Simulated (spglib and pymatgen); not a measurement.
```yaml
crystal:
  lattice:
    - [3.09392, 1.78628, 4.98534]
    - [-3.09392, 1.78628, 4.98534]
    - [0.00000, -3.57255, 4.98534]
  atoms:
    - { symbol: Ba, position: [0.74921, 0.74921, 0.74921] }
    - { symbol: Ba, position: [0.25079, 0.25079, 0.25079] }
    - { symbol: Pr, position: [0.00000, 0.00000, 0.00000] }
    - { symbol: Nb, position: [0.50000, 0.50000, 0.50000] }
    - { symbol: O, position: [0.32765, 0.72601, 0.21235] }
    - { symbol: O, position: [0.67235, 0.27399, 0.78765] }
    - { symbol: O, position: [0.21235, 0.32765, 0.72601] }
    - { symbol: O, position: [0.78765, 0.67235, 0.27399] }
    - { symbol: O, position: [0.72601, 0.21235, 0.32765] }
    - { symbol: O, position: [0.27399, 0.78765, 0.67235] }
```

Problem. Write the same structure as an XYZ file.

Solution. 
```xyz
10
Lattice="3.0939 1.7863 4.9853 -3.0939 1.7863 4.9853 0.0000 -3.5726 4.9853" Properties=species:S:1:pos:R:3 pbc="T T T"
Ba     0.0000     0.0000    11.2052
Ba     0.0000     0.0000     3.7508
Pr     3.0939     1.7863     4.9853
Nb     0.0000     0.0000     7.4780
O     -1.2325     1.1235     6.3115
O      1.2325    -1.1235     8.6445
O     -0.3567    -1.6291     6.3115
O      0.3567     1.6291     8.6445
O      1.5892     0.5056     6.3115
O     -1.5892    -0.5056     8.6445
```

Structure: Materials Project mp-552176, relaxed with DFT. (spglib and pymatgen; tolerance 0.01 Å.)
